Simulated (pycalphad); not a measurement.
## Effect of Li content in Mg-Li-Al

Computed with pycalphad from the COST 507 light-alloy database (1999), at 1 atm. These are 1990s assessments: newer ones move some temperatures and phases. Phase fractions are per mole of atoms. Kinetics are ignored, which matters at the lower temperatures.

```json
[
 {"alloy": "Mg-1.12Li-1.7Al (at.%)", "liquidus (°C)": "638", "first solid": "HCP_A3", "solidus (°C)": "613", "phases at 152 °C": "HCP_A3 0.98, ALLI 0.02"},
 {"alloy": "Mg-2.24Li-1.7Al (at.%)", "liquidus (°C)": "635", "first solid": "HCP_A3", "solidus (°C)": "610", "phases at 152 °C": "HCP_A3 0.97, ALLI 0.03"},
 {"alloy": "Mg-3.36Li-1.7Al (at.%)", "liquidus (°C)": "…", "first solid": "HCP_A3", "solidus (°C)": "…", "phases at 152 °C": "HCP_A3 0.97, ALLI 0.03"},
 {"alloy": "Mg-4.48Li-1.7Al (at.%)", "liquidus (°C)": "631", "first solid": "HCP_A3", "solidus (°C)": "602", "phases at 152 °C": "HCP_A3 0.97, ALLI 0.03"},
 {"alloy": "Mg-6.72Li-1.7Al (at.%)", "liquidus (°C)": "626", "first solid": "HCP_A3", "solidus (°C)": "594", "phases at 152 °C": "HCP_A3 0.97, ALLI 0.03"}
]
```

Task: What belongs in the gaps?

Result: 
- Mg-3.36Li-1.7Al (at.%), liquidus (°C): 633
- Mg-3.36Li-1.7Al (at.%), solidus (°C): 606

Database names, with the compositions (at.%) that they take in these runs: ALLI: Al 48-51 Li 49 Mg 0-2. HCP_A3 is hcp.
